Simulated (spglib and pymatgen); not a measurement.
Space group P6₃/mmc (No. 194); a = b = 4.2896 Å, c = 8.3201 Å, α = β = 90.00°, γ = 120.00°

```tsv
atom	site	symmetry	x	y	z
Eu	2a	-3m.	0.0000	0.0000	0.0000
P	2c	-6m2	0.3333	0.6667	0.2500
Au	2d	-6m2	0.6667	0.3333	0.2500
```

In a 2×2×2 supercell of the conventional cell, repeated periodically, the Au atom at (0.6667, 0.3333, 0.2500) of the first cell is replaced by Sc; no atom relaxes.

Question: Which space group has the crystal after this change?

Answer: Hexagonal, point group -6m2 (order 12, from 24), Pearson symbol hP48. Sites in one of the equivalent settings:

Space group P-6m2 (No. 187); a = b = 8.579 Å, c = 16.640 Å, α = β = 90.00°, γ = 120.00°

```tsv
atom	site	symmetry	x	y	z
Eu	6n	.m.	0.1667	0.3333	0.1250
Eu	6n	.m.	0.1667	0.3333	0.3750
Eu	2i	3m.	0.6667	0.3333	0.1250
Eu	2i	3m.	0.6667	0.3333	0.3750
P	2g	3m.	0.0000	0.0000	0.2500
P	6n	.m.	0.5000	0.5000	0.2500
P	3j	mm2	0.3333	0.1667	0.0000
P	3k	mm2	0.3333	0.1667	0.5000
P	1c	-6m2	0.3333	0.6667	0.0000
P	1d	-6m2	0.3333	0.6667	0.5000
Au	6n	.m.	0.3333	0.1667	0.2500
Au	2h	3m.	0.3333	0.6667	0.2500
Sc	1a	-6m2	0.0000	0.0000	0.0000
Au	1b	-6m2	0.0000	0.0000	0.5000
Au	3j	mm2	0.0000	0.5000	0.0000
Au	3k	mm2	0.5000	0.5000	0.5000
```

Structure: Materials Project mp-22783, relaxed with DFT. Worked out with spglib and pymatgen to 0.01 Å.
